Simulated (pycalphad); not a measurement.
Source of the numbers: pycalphad with the COST 507 light-alloy database (1999); pressure 1 atm. These are 1990s assessments: newer ones move some temperatures and phases. Kinetics are ignored, which matters at the lower temperatures.

Molar enthalpy of Ti-0.54Al (at.%) in equilibrium (SER reference):

```
T (K)  H (kJ/mol)  phases
-----  ----------  ------
2100        76.79  liquid
2025        73.32  liquid
1950        69.86  liquid
1875        52.77     bcc
1800        50.06     bcc
1725        47.42     bcc
1650        44.86     bcc
1575        42.38     bcc
1500        39.95     bcc
1425        37.59     bcc
1350        35.27     bcc
1275        33.00     bcc
1200        30.77     bcc
1125        24.23     hcp
1050        21.70     hcp
975         19.23     hcp
900         16.81     hcp
825         14.44     hcp
750         12.12     hcp
675          9.86     hcp
600          7.65     hcp
525          5.50     hcp
```

Cooling from 1950 K to 1875 K, across the freezing range, releases 17.1 kJ/mol, or 358 J/g. The slope is 46 J/(mol K) in the liquid and 36 J/(mol K) just below the solidus, where it includes any heat of precipitation. Liquidus 1943 K, solidus 1943 K. Changes were sought between steps of 75 K, so a narrower field can be missed.
